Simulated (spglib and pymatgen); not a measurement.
This cell was written in a non-standard basis with a shifted origin.

```xyz
6
Lattice="2.0848 -5.7956 1.4817 -1.2912 -7.0682 1.2542 0.5058 -0.7147 -3.5074" Properties=species:S:1:pos:R:3 pbc="T T T"
As     0.4376    -5.1056    -2.1479
As    -0.4123    -8.4177     0.2674
Mn     1.7187    -8.6670    -1.2374
Mn     0.3914   -10.6519     0.8386
Mn     0.7302    -6.2648    -0.0065
Mn    -0.7049    -7.2585    -1.8740
```

Determine the space group and list the independent atoms.

Tetragonal, point group 4/mmm, Pearson symbol tP6; the primitive cell holds 6 atoms. Sites, in one of the equivalent choices of origin:

Space group P4/nmm, origin choice 1 (No. 129); a = b = 3.615 Å, c = 6.335 Å, α = β = γ = 90.00°

```json
[
 {"atom": "Mn", "site": "2c", "symmetry": "4mm", "x": "0.5000", "y": "0.0000", "z": "0.3528"},
 {"atom": "Mn", "site": "2a", "symmetry": "-4m2", "x": "0.0000", "y": "0.0000", "z": "0.0000"},
 {"atom": "As", "site": "2c", "symmetry": "4mm", "x": "0.0000", "y": "0.5000", "z": "0.2617"}
]
```

Structure: Materials Project mp-610522, relaxed with DFT. Worked out with spglib and pymatgen to 0.01 Å.
